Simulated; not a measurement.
Process, species as SMILES: C1[C@H]2C[C@@H]12 -> [CH]1[C@@H]2C[C@H]12 + H atom (the C-H bond at the site shown breaks; other sites are not compared here)
Geometries: B3LYP-D3(BJ)/def2-TZVP minima from the program.

Quantity: bond dissociation energy (electronic energy difference), in eV. Cores are frozen in the correlated levels unless marked. Open shells are spin-unrestricted. Spin-orbit coupling is left out. No relativistic terms. Basis-set limits of correlation are two-point, X^-3; Hartree-Fock from the larger set. The bracket is a focal-point correction in the basis named.

```tsv
level	program	bond dissociation energy (eV)
r2SCANh-D4/def2-TZVPD	unnamed code + dftd4	4.48
CAM-B3LYP-D4/def2-TZVPD	unnamed code + dftd4	4.62
B2GP-PLYP-D3(BJ)/def2-TZVPD	unnamed code + dftd3	4.56
MP2/aug-cc-pVDZ	unnamed code	4.46
SCS-MP2/6-31G*	unnamed code	4.37
CCSD/6-31G	unnamed code	4.32
RI-MP2/CBS(cc-pVTZ,cc-pVQZ)+[CCSD(T)-MP2]/cc-pVTZ	unnamed code	4.69
```
